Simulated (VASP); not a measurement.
# A VASP study of Ca2AsF (revPBE): structure first, properties next

Aim: relax Ca2AsF, then compute properties on the relaxed cell. The steps: rough relaxation of the start cell, relaxing cell and atoms (revPBE), second relaxation, density, ELF and potential (revPBE), bands along the symmetry lines (revPBE), total and projected DOS (revPBE), vibrations at Γ (revPBE), core levels (revPBE) and band structure (TB-mBJ). The cell is invented: it takes the structure of a Materials Project entry for Ca2NF (space group 166 there), with some of its atoms replaced by other elements, volume scaled by an estimate. It may not be a known or stable phase.

Program: VASP 6.6.1. Level of theory: revPBE; plane waves and PAW (As, Ca_sv, F), in the first sound run; inputs show where later runs differ. Results are calculated unless marked as measured.

## 1. Starting point

Before any relaxation, the start is as follows. Symmetry: R-3m, No. 166, trigonal system. Conventional cell: a = 3.746 Å, b = 3.746 Å, c = 18.463 Å, α = 90.00°, β = 90.00°, γ = 120.00°. Nearest to As lie 6 Ca at 2.54 Å. Nearest to Ca lie 3 As at 2.54 Å and 3 F at 2.78 Å. Nearest to F lie 6 Ca at 2.78 Å. It derives from Ca2NF. it takes the structure of a Materials Project entry for Ca2NF (space group 166 there), with some of its atoms replaced by other elements, volume scaled by an estimate. Farther neighbours and most contacts between anions are not listed.

Coordinates:

```cif
data_structure
_symmetry_space_group_name_H-M 'R-3m:H'
_symmetry_Int_Tables_number 166
_cell_length_a 3.7461
_cell_length_b 3.7461
_cell_length_c 18.4633
_cell_angle_alpha 90.000
_cell_angle_beta 90.000
_cell_angle_gamma 120.000
_cell_volume 224.39
loop_
_atom_site_label
_atom_site_type_symbol
_atom_site_symmetry_multiplicity
_atom_site_Wyckoff_symbol
_atom_site_fract_x
_atom_site_fract_y
_atom_site_fract_z
_atom_site_occupancy
As1 As 3 a 0.00000 0.00000 0.00000 1
Ca1 Ca 6 c 0.00000 0.00000 0.26140 1
F1 F 3 b 0.33333 0.66667 0.16667 1
```

## 2. Rough relaxation of the start cell

The start is only an estimate, so a cheap relaxation brings it near a minimum before any careful run. revPBE by itself binds more weakly than PBE and expands cells; dispersion terms fitted to it are the larger for that.

INCAR reads:

```
SYSTEM = Ca2AsF
PREC = Normal
ENCUT = 520
EDIFF = 1E-05
NELM = 60
ISMEAR = 0
SIGMA = 0.05
LREAL = .FALSE.
ALGO = Fast
GGA = RE
NBANDS = 22
LORBIT = 11
LWAVE = .FALSE.
LCHARG = .FALSE.
KPAR = 2
IBRION = 2
NSW = 40
ISIF = 3
EDIFFG = -0.04
```

POSCAR reads:

```
Ca2AsF
1.0
    1.8730660000      1.0814150000      6.1544470000
   -1.8730660000      1.0814150000      6.1544470000
    0.0000000000     -2.1628300000      6.1544470000
As Ca F
1 2 1
Direct
    0.0000000000      0.0000000000      0.0000000000
    0.2614020000      0.2614020000      0.2614020000
    0.7385980000      0.7385980000      0.7385980000
    0.5000000000      0.5000000000      0.5000000000
```

KPOINTS reads:

```
Automatic mesh
0
Gamma
5 5 5
0 0 0
```

PAW data sets: As, Ca_sv and F (PBE family, release 64).

On the command line:

```bash
> mpirun -np 2 vasp_std
```

The program printed:

```text
[banner, memory and clock lines left out]
running    2 mpi-ranks, on    1 nodes
 distrk:  each k-point on    1 cores,    2 groups
 distr:  one band on    1 cores,    1 groups

 POSCAR found type information on POSCAR AsCaF
 POSCAR found :  3 types and       4 ions
|                                                                             |
|               ----> ADVICE to this user running VASP <----                  |
|                                                                             |
|     You enforced a specific xc type in the INCAR file but a different       |
|     [... a line on the potential file left out ...]
|     I HOPE YOU KNOW WHAT YOU ARE DOING!                                     |
|                                                                             |

 LDA part: xc-table for (Slater+PW92), standard interpolation
 POSCAR, INCAR and KPOINTS ok, starting setup
 FFT: planning ... GRIDC
 FFT: planning ... GRID_SOFT
 FFT: planning ... GRID
 WAVECAR not read
 entering main loop
       N       E                     dE             d eps       ncg     rms          rms(c)
DAV:   1     0.306944991011E+03    0.30694E+03   -0.16517E+04   836   0.143E+03
DAV:   2     0.807823931058E+01   -0.29887E+03   -0.28615E+03   938   0.399E+02
DAV:   3    -0.143935995806E+02   -0.22472E+02   -0.22157E+02  1248   0.995E+01
DAV:   4    -0.166905173236E+02   -0.22969E+01   -0.22941E+01  1448   0.214E+01
DAV:   5    -0.167172230180E+02   -0.26706E-01   -0.26704E-01  1156   0.255E+00    0.729E+00
RMM:   6    -0.153344409076E+02    0.13828E+01   -0.36023E+00   838   0.900E+00    0.384E+00
RMM:   7    -0.151191285148E+02    0.21531E+00   -0.12143E+00   911   0.449E+00    0.198E+00
RMM:   8    -0.151223221905E+02   -0.31937E-02   -0.35000E-01  1034   0.325E+00    0.690E-01
RMM:   9    -0.151369876660E+02   -0.14665E-01   -0.10160E-01  1125   0.212E+00    0.214E-01
RMM:  10    -0.151429662008E+02   -0.59785E-02   -0.45529E-02  1238   0.101E+00    0.173E-01
RMM:  11    -0.151454955420E+02   -0.25293E-02   -0.15281E-02  1208   0.623E-01    0.678E-02
RMM:  12    -0.151463979471E+02   -0.90241E-03   -0.89724E-03  1208   0.443E-01    0.712E-02
RMM:  13    -0.151469102237E+02   -0.51228E-03   -0.44990E-03  1228   0.280E-01    0.843E-02
RMM:  14    -0.151471598568E+02   -0.24963E-03   -0.21343E-03  1169   0.198E-01    0.123E-01
RMM:  15    -0.151472645914E+02   -0.10473E-03   -0.10199E-03  1189   0.158E-01    0.716E-02
WARNING in EDDRMM: call to ZHEGV failed, returncode =   6  3     10
WARNING in EDDRMM: call to ZHEGV failed, returncode =   8  4     11
RMM:  16    -0.151473195645E+02   -0.54973E-04   -0.55263E-04  1141   0.118E-01    0.386E-02
RMM:  17    -0.151473551770E+02   -0.35613E-04   -0.30853E-04  1045   0.846E-02    0.422E-02
RMM:  18    -0.151473666267E+02   -0.11450E-04   -0.17682E-04  1036   0.651E-02    0.369E-02
RMM:  19    -0.151473693123E+02   -0.26856E-05   -0.10410E-04   961   0.514E-02    0.170E-02
RMM:  20    -0.151473715123E+02   -0.22000E-05   -0.53336E-05   804   0.382E-02
   1 F= -.15147372E+02 E0= -.15147372E+02  d E =-.151474E+02
 curvature:   0.00 expect dE= 0.000E+00 dE for cont linesearch  0.000E+00
 trial: gam= 0.00000 g(F)=  0.174E+01 g(S)=  0.559E+01 ort = 0.000E+00 (trialstep = 0.100E+01)
 search vector abs. value=  0.733E+01
 bond charge predicted
       N       E                     dE             d eps       ncg     rms          rms(c)
DAV:   1    -0.437998288142E+02   -0.28652E+02   -0.12146E+03   854   0.334E+02    0.352E+01
RMM:   2    -0.196894412087E+02    0.24110E+02   -0.94044E+01   891   0.756E+01    0.134E+01
RMM:   3    -0.170444437590E+02    0.26450E+01   -0.39620E+01   900   0.401E+01    0.550E+00
RMM:   4    -0.167996609671E+02    0.24478E+00   -0.91430E+00  1004   0.177E+01    0.261E+00
RMM:   5    -0.166890335550E+02    0.11063E+00   -0.12570E+00   993   0.839E+00    0.763E-01
RMM:   6    -0.166975778736E+02   -0.85443E-02   -0.34146E-01  1141   0.364E+00    0.734E-01
RMM:   7    -0.166944922958E+02    0.30856E-02   -0.85003E-02  1162   0.193E+00    0.455E-01
RMM:   8    -0.166945719408E+02   -0.79645E-04   -0.62304E-02  1192   0.130E+00    0.174E-01
RMM:   9    -0.166966636362E+02   -0.20917E-02   -0.22705E-02  1276   0.678E-01    0.570E-02
RMM:  10    -0.166980253442E+02   -0.13617E-02   -0.12774E-02  1313   0.440E-01    0.669E-02
RMM:  11    -0.166986664237E+02   -0.64108E-03   -0.62929E-03  1246   0.312E-01    0.426E-02
RMM:  12    -0.166990937001E+02   -0.42728E-03   -0.39175E-03  1195   0.224E-01    0.552E-02
RMM:  13    -0.166993214788E+02   -0.22778E-03   -0.19356E-03  1153   0.169E-01    0.426E-02
RMM:  14    -0.166994507277E+02   -0.12925E-03   -0.11148E-03  1125   0.136E-01    0.451E-02
RMM:  15    -0.166995261553E+02   -0.75428E-04   -0.70755E-04  1073   0.978E-02    0.428E-02
RMM:  16    -0.166995729155E+02   -0.46760E-04   -0.37327E-04  1007   0.761E-02    0.461E-02
RMM:  17    -0.166995903395E+02   -0.17424E-04   -0.23175E-04   939   0.596E-02    0.383E-02
RMM:  18    -0.166996039440E+02   -0.13604E-04   -0.13243E-04   818   0.449E-02    0.385E-02
RMM:  19    -0.166996123139E+02   -0.83699E-05   -0.81724E-05   759   0.368E-02
   2 F= -.16699612E+02 E0= -.16699122E+02  d E =-.155224E+01
[... from here on, the cycles between the ionic steps are left out ...]
   3 F= -.17162390E+02 E0= -.17162390E+02  d E =-.201502E+01
   4 F= -.17162006E+02 E0= -.17162006E+02  d E =-.201463E+01
   5 F= -.17183586E+02 E0= -.17183586E+02  d E =-.215805E-01
   6 F= -.17207552E+02 E0= -.17207552E+02  d E =-.455461E-01
   7 F= -.17207815E+02 E0= -.17207815E+02  d E =-.458096E-01
   8 F= -.17215754E+02 E0= -.17215754E+02  d E =-.793901E-02
   9 F= -.17216211E+02 E0= -.17216211E+02  d E =-.839596E-02
 curvature:  -1.12 expect dE=-0.533E-02 dE for cont linesearch -0.292E-06
 trial: gam= 0.52632 g(F)=  0.162E-03 g(S)=  0.462E-02 ort = 0.538E-04 (trialstep = 0.152E+01)
 search vector abs. value=  0.790E-02
 bond charge predicted
       N       E                     dE             d eps       ncg     rms          rms(c)
DAV:   1    -0.172907702612E+02   -0.74565E-01   -0.30662E+00   836   0.156E+01    0.193E+00
RMM:   2    -0.172282528132E+02    0.62517E-01   -0.30705E-01   901   0.428E+00    0.608E-01
RMM:   3    -0.172210270044E+02    0.72258E-02   -0.36252E-02   924   0.163E+00    0.270E-01
RMM:   4    -0.172195035462E+02    0.15235E-02   -0.12480E-02   983   0.911E-01    0.729E-02
RMM:   5    -0.172198807985E+02   -0.37725E-03   -0.40009E-03  1168   0.434E-01    0.495E-02
RMM:   6    -0.172200015640E+02   -0.12077E-03   -0.91218E-04  1194   0.178E-01    0.331E-02
RMM:   7    -0.172200933089E+02   -0.91745E-04   -0.44481E-04  1189   0.119E-01    0.135E-02
RMM:   8    -0.172201091150E+02   -0.15806E-04   -0.22196E-04  1097   0.782E-02    0.964E-03
RMM:   9    -0.172201195359E+02   -0.10421E-04   -0.91119E-05   968   0.493E-02    0.967E-03
RMM:  10    -0.172201281636E+02   -0.86277E-05   -0.44728E-05   808   0.371E-02
  10 F= -.17220128E+02 E0= -.17220128E+02  d E =-.391706E-02
 trial-energy change:   -0.003917  1 .order   -0.003776   -0.007288   -0.000265
 step:   1.5665(harm=  1.5728)  dis= 0.01605  next Energy=   -17.220133 (dE=-0.392E-02)
 reached required accuracy - stopping structural energy minimisation
```

Run time: 2.6 min. Hardware: 2 MPI ranks of Intel Xeon 6975P-C (Granite Rapids), shared host; peak memory 0.47 GiB; 4.2 min of CPU time.

Lines that name or quote the potential files are left out of all logs, and their timing lines are given in words.

From OUTCAR (step 2):

```text
ion  position               nearest neighbor table
   1  0.000  0.000  0.000-   3 2.54   2 2.54   3 2.54   3 2.54   2 2.54   2 2.54
   2  0.261  0.261  0.261-   1 2.54   1 2.54   1 2.54
   3  0.739  0.739  0.739-   1 2.54   1 2.54   1 2.54
   4  0.500  0.500  0.500-

  LATTYP: Found a trigonal (rhomboedric) cell.
 ALAT       =     6.5234233741
 COS(alpha) =     0.8351135279

 Subroutine GETGRP returns: Found 12 space group operations
 (whereof 12 operations were pure point group operations)

The static configuration has the point symmetry D_3d.

 Found     19 irreducible k-points:

   k-points           NKPTS =     19   k-points in BZ     NKDIM =     19   number of bands    NBANDS=     22

   dimension x,y,z NGX =    36 NGY =   36 NGZ =   36
   dimension x,y,z NGXF=    72 NGYF=   72 NGZF=   72

   ENCUT  =  520.0 eV  38.22 Ry    6.18 a.u.  12.13 12.13 12.13*2*pi/ulx,y,z

   NELECT =      32.0000    total number of electrons

 k-points in reciprocal lattice and weights: Automatic mesh
   0.00000000  0.00000000  0.00000000       0.008
   0.20000000  0.00000000  0.00000000       0.048
   0.40000000  0.00000000  0.00000000       0.048
   0.20000000  0.20000000  0.00000000       0.048
   0.40000000  0.20000000  0.00000000       0.096
  -0.40000000  0.20000000 -0.00000000       0.096
  -0.20000000  0.20000000  0.00000000       0.048
   0.40000000  0.40000000  0.00000000       0.048
  -0.40000000  0.40000000  0.00000000       0.048
[...]
0.40000000  0.40000000  0.40000000       0.016
  -0.40000000  0.40000000  0.40000000       0.048

 average (electrostatic) potential at core
       1 -49.7766       2 -46.8699       3 -46.8699       4 -77.2921

 E-fermi :   3.0650

 k-point     1 :       0.0000    0.0000    0.0000
  band No.  band energies     occupation
    ...
     12      -2.2264      2.00000
     13      -2.2264      2.00000
     14       1.3029      2.00000
     15       2.8380      2.00000
     16       2.8380      2.00000
     17       3.7042      0.00000
     18       5.8047      0.00000
     19       5.8047      0.00000
     20       6.3506      0.00000
     21       6.8464      0.00000
    ...

 k-point     2 :       0.2000    0.0000    0.0000
  band No.  band energies     occupation
    ...
     12      -2.2405      2.00000
     13      -2.2333      2.00000
     14       1.3914      2.00000
     15       1.7901      2.00000
     16       2.6845      2.00000
     17       4.3068      0.00000
     18       5.5119      0.00000
     19       6.2946      0.00000
     20       6.6527      0.00000
     21       6.7428      0.00000
    ...

 k-point     3 :       0.4000    0.0000    0.0000
  band No.  band energies     occupation
    ...
     12      -2.2644      2.00000
     13      -2.1326      2.00000
     14       0.7510      2.00000
     15       1.6629      2.00000
     16       2.4836      2.00000
     17       4.9323      0.00000
     18       5.3135      0.00000
     19       6.1902      0.00000
     20       7.1475      0.00000
     21       7.1565      0.00000
    ...

  Total        0.0146277      0.0146277     -0.0446048      0.0000000      0.0000000      0.0000000
  in kB        0.2497152      0.2497151     -0.7614679      0.0000000      0.0000000      0.0000000
  external PRESSURE =      -0.0873458 kB  Pullay stress =       0.0000000 kB

  energy-cutoff  :      520.00
  volume of cell :       93.85
      direct lattice vectors                 reciprocal lattice vectors
     2.091396853  1.207468319  6.194082386     0.239074664  0.138029846  0.053814805
    -2.091396853  1.207468319  6.194082386    -0.239074664  0.138029846  0.053814805
     0.000000000 -2.414936639  6.194082386     0.000000000 -0.276059693  0.053814805

 POSITION                                       TOTAL-FORCE (eV/Angst)
 -----------------------------------------------------------------------------------
     -0.00000     -0.00000      0.00000         0.000000     -0.000000     -0.000000
      0.00000      0.00000      4.66022         0.000000      0.000000     -0.005821
      0.00000      0.00000     13.92203         0.000000     -0.000000      0.005821
      0.00000      0.00000      9.29112        -0.000000     -0.000000      0.000000
 -----------------------------------------------------------------------------------
    total drift:                               -0.000000      0.000000     -0.000000

  FREE ENERGIE OF THE ION-ELECTRON SYSTEM (eV)
  ---------------------------------------------------
  free  energy   TOTEN  =       -17.2201281636 eV

  energy  without entropy=      -17.2201281636  energy(sigma->0) =      -17.22012816

 reached required accuracy - stopping structural energy minimisation

 total charge
# of ion       s       p       d       tot
------------------------------------------
    1        1.195   1.693   0.004   2.891
    2        2.041   5.846   0.254   8.141
    3        2.041   5.846   0.254   8.141
    4        1.752   4.323   0.000   6.075
--------------------------------------------------
tot          7.029  17.708   0.512  25.249

[... 3 further parts left out ...]
```

The gap is read on the k-mesh alone, so it is an upper bound where the band edges lie off the mesh. This relaxation is a rough one on cheap settings, only to bring the start near its minimum. The PAW data sets were made with PBE, which is usual practice but a small mismatch for other functionals. After so large a change of volume the plane waves of the start cell no longer fit, so the final stress carries a basis-set error. The run keeps the 12 symmetry operations of its start, so it cannot find a distortion of lower symmetry.

The steps of the relaxation:

```
step  energy less that of the first step (eV)  largest force (eV/Å)  pressure (GPa)  volume (Å³)
   1                                   0.0000                4.2429           26.42        74.80
   2                                  -1.5522                0.9374           -6.84       113.35
   3                                  -2.0150                0.1036           -0.44        97.53
   4                                  -2.0146                0.1527           -0.08        97.04
   5                                  -2.0362                0.1901           -0.04        96.55
   6                                  -2.0602                0.2859            0.16        95.22
   7                                  -2.0604                0.2943            0.18        95.05
   8                                  -2.0684                0.0948           -0.42        95.39
   9                                  -2.0688                0.0410           -0.59        95.48
  10                                  -2.0728                0.0058           -0.01        93.85
```

```csv
"conventional cell, symmetrised",before,after,change
a (Å),3.746,4.183,+11.7 %
b (Å),3.746,4.183,+11.7 %
c (Å),18.463,18.582,+0.6 %
volume (Å³/atom),18.70,23.46,+25.5 %
```

The atoms that moved most (Å, as changes of fractional coordinates times the final cell):

```csv
atom,dx,dy,dz,length
Ca2,0.000,0.000,-0.197,0.197
Ca3,0.000,0.000,0.197,0.197
```

The relaxed structure:

```xyz
4
Lattice="2.0914 1.2075 6.1941 -2.0914 1.2075 6.1941 0.0000 -2.4149 6.1941" Properties=species:S:1:pos:R:3 pbc="T T T"
As    0.0000    0.0000    0.0000
Ca    0.0000    0.0000    4.6602
Ca    0.0000    0.0000   13.9220
F     0.0000    0.0000    9.2911
```

This step gave:

```
electrons                       : 32
bands                           : 22
irreducible k-points            : 19
symmetry operations             : 12
free energy (TOTEN)             : -17.22 eV
Fermi energy                    : 3.065 eV
pressure                        : -0.008735 GPa
metallic                        : no
valence top at k                : 0, 0, 0
conduction bottom at k          : 0, 0, 0
least direct gap at k           : 0, 0, 0
SCF cycles over all ionic steps : 109
gap on the k-mesh               : 0.8662 eV
least direct gap on the k-mesh  : 0.8662 eV
```

It ends with a largest force of 0.006 eV/Å and a pressure of -0.01 GPa.

(Part 1 of 6 ends here.)

[Lines on the potential files, build, host, timing and source positions are cut from VASP's logs without a mark.]

[Logs are printed without paths, hosts, clocks, repeated set-up lines and the standing remarks that a program may print on its own settings, such as how far it seeks lower states.]

[Hosts, paths, dates, database ids (printed as entryN), source tags and the programs' standing remarks are cut or masked in the printed files.]

[A measured line is paired with the nearest computed mode of its activity, which favours agreement.]

[In band tables of VASP the shares of atoms and orbitals are scaled to a sum of 1 inside the atoms' spheres.]
